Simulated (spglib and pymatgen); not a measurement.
```cif
data_Cs6F14Ti2
_chemical_formula_sum 'Cs6 Ti2 F14'
_space_group_name_H-M_alt 'P4/mbm'
_space_group_IT_number 127
_space_group_name_Hall '-P 4 2ab'
_cell_length_a 8.39109
_cell_length_b 8.39109
_cell_length_c 6.30555
_cell_angle_alpha 90.000
_cell_angle_beta 90.000
_cell_angle_gamma 90.000
loop_
_atom_site_label
_atom_site_type_symbol
_atom_site_symmetry_multiplicity
_atom_site_Wyckoff_symbol
_atom_site_fract_x
_atom_site_fract_y
_atom_site_fract_z
_atom_site_occupancy
Cs1 Cs 4 h 0.30950 0.19050 0.50000 1
Cs2 Cs 2 a 0.00000 0.00000 0.00000 1
Ti1 Ti 2 d 0.00000 0.50000 0.00000 1
F1 F 8 k 0.11086 0.38914 0.21279 1
F2 F 2 b 0.50000 0.50000 0.50000 1
F3 F 4 g 0.34182 0.15818 0.00000 1
```

**Question.** List the strongest reflections for neutron radiation (λ = 1.5401 Å).

**Answer.** Simulated powder pattern, neutron, λ = 1.5401 Å (kinematic, ideal powder, no thermal factors, coherent scattering alone; the 30 strongest lines at most, above 1 %, up to 2θ = 90°):

| 2θ (°) | d (Å) | I/Imax (%) | hkl |
|---|---|---|---|
| 30.09 | 2.967 | 12 | (220) |
| 32.11 | 2.784 | 38 | (112) |
| 33.74 | 2.653 | 80 | (310) |
| 36.70 | 2.446 | 7.6 | (311) |
| 37.21 | 2.414 | 100 | (212) |
| 38.64 | 2.327 | 25 | (320) |
| 41.76 | 2.161 | 11 | (222) |
| 43.07 | 2.098 | 10.0 | (400) |
| 44.47 | 2.035 | 22 | (410) |
| 44.58 | 2.030 | 25 | (312) |
| 45.52 | 1.991 | 13 | (401) |
| 48.57 | 1.872 | 19 | (322) |
| 49.66 | 1.834 | 9.2 | (213) |
| 52.32 | 1.746 | 14 | (402) |
| 53.53 | 1.710 | 11 | (412) |
| 55.80 | 1.646 | 20 | (510) |
| 57.06 | 1.612 | 11 | (422) |
| 58.48 | 1.576 | 14 | (004) |
| 59.16 | 1.560 | 17 | (323) |
| 62.55 | 1.483 | 14 | (440) |
| 66.91 | 1.397 | 17 | (522) |
| 69.25 | 1.355 | 39 | (314) |
| 72.06 | 1.309 | 56 | (532) |
| 74.08 | 1.278 | 26 | (602) |
| 76.32 | 1.246 | 16 | (414) |
| 82.95 | 1.163 | 14 | (632) |
| 83.78 | 1.153 | 13 | (613) |
| 83.84 | 1.153 | 22 | (720) |
| 85.13 | 1.138 | 13 | (514) |
| 87.79 | 1.111 | 15 | (552)+(712) |

The structure is the DFT-relaxed one (GGA, GGA+U or r2SCAN) of Materials Project entry mp-12244. (spglib and pymatgen; tolerance 0.01 Å.)
